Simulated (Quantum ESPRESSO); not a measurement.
Cs2AlTlCl6, space group Fm-3m (No. 225):

```yaml
crystal:
  lattice:
    - [0.00000, 5.45758, 5.45758]
    - [5.45758, 0.00000, 5.45758]
    - [5.45758, 5.45758, 0.00000]
  atoms:
    - { symbol: Cs, position: [0.75000, 0.75000, 0.75000] }
    - { symbol: Cs, position: [0.25000, 0.25000, 0.25000] }
    - { symbol: Al, position: [0.00000, 0.00000, 0.00000] }
    - { symbol: Tl, position: [0.50000, 0.50000, 0.50000] }
    - { symbol: Cl, position: [0.78413, 0.21587, 0.21587] }
    - { symbol: Cl, position: [0.21587, 0.78413, 0.78413] }
    - { symbol: Cl, position: [0.21587, 0.78413, 0.21587] }
    - { symbol: Cl, position: [0.78413, 0.21587, 0.78413] }
    - { symbol: Cl, position: [0.21587, 0.21587, 0.78413] }
    - { symbol: Cl, position: [0.78413, 0.78413, 0.21587] }
```
The geometry is a computed Materials Project entry, not a measured one. It is Cs2AlTlCl6 in Fm-3m; whether this form has been observed was not checked. Stability against distortions was not tested.

```json
[
 {"site": "Cs", "Wyckoff letter": "c", "site symmetry": "-43m"},
 {"site": "Al", "Wyckoff letter": "a", "site symmetry": "m-3m"},
 {"site": "Tl", "Wyckoff letter": "b", "site symmetry": "m-3m"},
 {"site": "Cl", "Wyckoff letter": "e", "site symmetry": "4mm"}
]
```

Cores are frozen. Against all-electron runs on small test molecules, this scheme's |Vzz| missed by −3 to −9 % on Cl.

Task: Where does symmetry force the field gradient to vanish or to be axial, and what does a PBE PAW density (pw.x of a modified build of Quantum ESPRESSO, JTH datasets) with the all-electron reconstruction of Petrilli and co-workers give?

Result: 
```
site                                by symmetry  Vzz (a.u.)   η_Q
----  -----------------------------------------  ----------  ----
Cs                        vanishes (cubic site)           0     –
Al                        vanishes (cubic site)           0     –
Tl                        vanishes (cubic site)           0     –
Cl    axial, η = 0 (an axis of order 3 or more)       1.238  0.00
```
